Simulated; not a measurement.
All values below come from frozen-core CCSD(T)/def2-TZVPP // r2SCAN-D4/def2-TZVP.

Input for the program:
```yaml
crystal:
  periodic: [false, false, false]
  atoms:
    - { symbol: F, position_ang: [-1.091903, 1.183156, -0.632444] }
    - { symbol: Si, position_ang: [-0.613999, 0.044286, 0.376692] }
    - { symbol: F, position_ang: [-1.539283, -1.225149, 0.11541] }
    - { symbol: S, position_ang: [1.368345, -0.612641, -0.048846] }
    - { symbol: H, position_ang: [1.87684, 0.610348, 0.189189] }
basis:
  gaussian: { orbitals: def2-TZVPP }
correlation:
  method: ccsd_t
magnetization:
  spin_polarized: true
  initial_magnetization: 1
```

Output:

```
Functional definition: HF
979 factors; integrals over basis functions are off by at most 9.0e-4 eV
mean field evaluation 1: about -24110.8465 eV, gradient 2.6e1 eV
mean field evaluation 2: about -24110.8542 eV, gradient 2.6e1 eV
mean field evaluation 4: about -24113.7367 eV, gradient 2.5e0 eV
mean field evaluation 8: about -24113.8506 eV, gradient 1.8e-1 eV
mean field evaluation 16: about -24112.8735 eV, gradient 1.8e1 eV
mean field evaluation 32: about -24110.0459 eV, gradient 1.6e0 eV
mean field -24113.85153148 eV, -886.1676988261 hartree, gradient 1.7e-6 eV, S^2 0.757572; 0 other end points of the search recorded, 0 dependent functions left out
12 core orbitals not correlated
reference -24113.85153148 eV, -886.1676988261 hartree; 13, 12 occupied and 135, 136 virtual orbitals, 979 factors
second order -20.86610577 eV of doubles, -0.00000000 eV of singles
cycle   1  -20.91772814 eV  change   -5.2e-2 eV  update   9.9e-2
cycle   2  -21.35854053 eV  change   -4.4e-1 eV  update   3.1e-2
cycle   3  -21.47573633 eV  change   -1.2e-1 eV  update   1.7e-2
cycle   4  -21.46537565 eV  change    1.0e-2 eV  update   5.2e-3
cycle   5  -21.46223461 eV  change    3.1e-3 eV  update   2.6e-3
cycle   6  -21.46375453 eV  change   -1.5e-3 eV  update   1.1e-3
cycle   7  -21.46371118 eV  change    4.3e-5 eV  update   5.2e-4
cycle   8  -21.46377518 eV  change   -6.4e-5 eV  update   2.2e-4
cycle   9  -21.46387654 eV  change   -1.0e-4 eV  update   1.0e-4
cycle  10  -21.46382070 eV  change    5.6e-5 eV  update   4.7e-5
cycle  11  -21.46383499 eV  change   -1.4e-5 eV  update   2.3e-5
perturbative correction -0.74295390 eV, -0.0273030523 hartree
Total energy: -24136.05832037 eV, -886.9837832658 hartree
```

Cost: very roughly 2.6 core-minutes.
